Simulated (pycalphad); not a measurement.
## Freezing of Zn-Sn alloys with rising Sn

All values are pycalphad results on the COST 507 light-alloy database (1999) (1 atm), not direct measurements. The database dates from 1999; later assessments differ in places, in temperatures and in the compounds included. Phase fractions are per mole of atoms.

Scheil-Gulliver runs (no diffusion in the solid, steps of 2 K) beside full equilibrium.

```
alloy             liquidus (K)  Scheil, half solid (K)  Scheil, 80 % solid (K)  Scheil, invariant end (K)  liquid left at that end  equilibrium solidus (K)
----------------  ------------  ----------------------  ----------------------  -------------------------  -----------------------  -----------------------
Zn-29.4Sn (at.%)           639                     586    at the invariant end                        472                     0.34                      472
Zn-44.1Sn (at.%)           620    at the invariant end    at the invariant end                        472                     0.51                      472
Zn-58.8Sn (at.%)           ___    at the invariant end    at the invariant end                        472                      ___                      472
```

Task: Fill in the missing entries.

Result: 
- Zn-58.8Sn (at.%), liquidus (K): 585
- Zn-58.8Sn (at.%), liquid left at that end: 0.68
